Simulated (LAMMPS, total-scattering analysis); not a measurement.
# Total scattering from (Cs0.13,Rb0.49,K0.38)Cl at 1600 K

The model: classical molecular dynamics (LAMMPS) with the embedded-ion method for alkali halides (Zhou, file ffield.eim of the LAMMPS distribution); 1000 atoms; 1000 atoms placed at random at 2.22 g/cm^3, melted at 1800 K for 8 ps, cooled at 100 K/ps. Composition: Cs 6.3, Rb 24.7, K 19.0, Cl 50.0 atom %. Production: 21 frames 0.4 ps apart at 1600 K, zero pressure.

S(Q) is the Faber–Ziman total, Σ ci cj fi fj (Sij − 1)/⟨f⟩² + 1. Below 4 Å⁻¹ the partials are summed on the cell's own reciprocal vectors (from 0.19 Å⁻¹) and folded with a Gaussian of σ = 0.07 Å⁻¹; above it they are transforms of g(r) out to 16.0 Å, tapered over the last 40 %. X-rays take neutral-atom form factors, neutrons coherent lengths (Cs 5.42, Rb 7.08, K 3.67, Cl 9.5792 fm). G(r) = 4πrρ₀[g(r) − 1] carries the resolution of a Lorch-windowed transform up to 22 Å⁻¹. The patterns are simulated, not measured. The embedded-ion model was fitted to crystals and melts far too high, so its liquids freeze or slow down where the real salt flows.

Q: What density, peaks of S(Q) and neighbour shells come out?

Density 2.405 g/cm³, ρ₀ = 0.0265 Å⁻³. Mean square displacements over the run: Cs 0.86, Rb 0.81, K 0.74, Cl 0.84 Å²; the sample is a slowly flowing liquid.

Maxima of S(Q), Q in Å⁻¹ (height): X-ray: 1.97 (1.72), 2.50 (1.09), 3.10 (1.13), 4.21 (1.23), 6.09 (1.14), 8.03 (1.07); neutron: 1.96 (1.67), 2.48 (1.18), 3.08 (1.09), 4.22 (1.28), 6.13 (1.14), 8.08 (1.07).

| Q (Å⁻¹) | X-ray | neutron |
| --- | --- | --- |
| 0.60 | -0.09 | -0.05 |
| 0.85 | -0.09 | -0.03 |
| 1.10 | -0.05 | 0.00 |
| 1.35 | 0.12 | 0.14 |
| 1.60 | 0.78 | 0.64 |
| 1.85 | 1.44 | 1.43 |
| 2.10 | 1.48 | 1.42 |
| 2.35 | 1.04 | 1.13 |
| 2.60 | 0.98 | 1.07 |
| 2.85 | 0.90 | 0.95 |
| 3.10 | 1.13 | 1.09 |
| 3.35 | 0.87 | 0.81 |
| 3.60 | 0.75 | 0.73 |
| 3.85 | 0.93 | 0.95 |
| 4.10 | 1.20 | 1.23 |
| 4.35 | 1.19 | 1.23 |
| 4.60 | 1.09 | 1.09 |
| 4.85 | 0.97 | 0.96 |
| 5.10 | 0.86 | 0.85 |
| 5.35 | 0.85 | 0.85 |
| 5.60 | 0.93 | 0.92 |
| 5.85 | 1.07 | 1.05 |
| 6.10 | 1.14 | 1.14 |
| 6.35 | 1.08 | 1.10 |
| 6.60 | 1.00 | 1.02 |
| 6.85 | 0.95 | 0.96 |
| 7.10 | 0.93 | 0.92 |
| 7.35 | 0.94 | 0.93 |
| 7.60 | 1.00 | 0.98 |
| 7.85 | 1.05 | 1.04 |
| 8.10 | 1.06 | 1.07 |
| 8.35 | 1.02 | 1.04 |
| 8.60 | 0.99 | 1.00 |
| 8.85 | 0.97 | 0.97 |
| 9.10 | 0.96 | 0.96 |
| 9.35 | 0.98 | 0.97 |
| 9.60 | 1.01 | 1.00 |
| 9.85 | 1.02 | 1.02 |

Maxima of G(r), r in Å (Å⁻²): X-ray: 3.30 (1.55), 4.41 (0.60), 6.58 (0.43), 10.32 (0.21); neutron: 3.28 (1.86), 4.48 (0.43), 6.58 (0.34), 10.38 (0.19).

| pair | first peak (Å) | g there | first minimum (Å) | g there | neighbours | X-ray weight (f = Z) | neutron weight |
| --- | --- | --- | --- | --- | --- | --- | --- |
| K–Cl | 3.10 | 7.4 | 4.42 | 0.23 | 5.7 Cl per K, 2.2 K per Cl | 0.10 | 0.12 |
| Rb–Cl | 3.26 | 8.1 | 4.34 | 0.21 | 6.0 Cl per Rb, 2.9 Rb per Cl | 0.25 | 0.29 |
| Cs–Cl | 3.44 | 6.1 | 4.64 | 0.27 | 6.6 Cl per Cs, 0.8 Cs per Cl | 0.10 | 0.06 |
| Cs–Cs | 4.05 | 2.8 | 5.28 | 0.46 | 1.0 | 0.02 | 0.00 |
| K–K | 4.16 | 2.6 | 5.48 | 0.71 | 3.8 | 0.02 | 0.01 |
| Cs–K | 4.21 | 2.5 | 5.74 | 0.46 | 3.7 K per Cs, 1.2 Cs per K | 0.04 | 0.01 |
| Rb–K | 4.30 | 2.5 | 5.74 | 0.65 | 4.1 K per Rb, 5.3 Rb per K | 0.11 | 0.04 |
| Cs–Rb | 4.33 | 2.9 | 5.80 | 0.53 | 5.6 Rb per Cs, 1.4 Cs per Rb | 0.10 | 0.02 |
| Cl–Cl | 4.49 | 2.2 | 5.76 | 0.61 | 10.9 | 0.12 | 0.40 |
| Rb–Rb | 4.68 | 2.4 | 5.82 | 0.72 | 5.4 | 0.14 | 0.05 |

Bonded neighbours (only these pairs count: cutoffs Cs–Cl 4.64 Å, Rb–Cl 4.34 Å, K–Cl 4.42 Å): Cs: 5 2.4 %, 6 44 %, 7 41 %, 8 12 %; Rb: 4 0.9 %, 5 21 %, 6 61 %, 7 16 %; K: 4 3.7 %, 5 33 %, 6 56 %, 7 6.6 %; Cl: 4 1.4 %, 5 23 %, 6 59 %, 7 16 %, 8 1.1 %. For Cs–Cl g doesn't fall to zero at the cutoff, so those shares hang on where it is put. Cl–Cs–Cl peak at 88°, Cl–Rb–Cl peak at 86° and Cl–K–Cl peak at 88°. These counts come from 4 frames.

Anions around each cation, with the position of the first peak: Cs 6.6 (Cs–Cl 3.44 Å, to 4.64 Å), Rb 6.0 (Rb–Cl 3.26 Å, to 4.34 Å) and K 5.7 (K–Cl 3.10 Å, to 4.42 Å). The weights that differ most between the probes (X-ray, neutron): Cl–Cl 0.12 and 0.40, Rb–Rb 0.14 and 0.05 and Cs–Rb 0.10 and 0.02.

Run time: 2.5 min on 1 thread of Arm Neoverse V1, shared host (LAMMPS, dynamics of 29200 steps in all, Cs63K190Rb247Cl500, 1000 atoms).
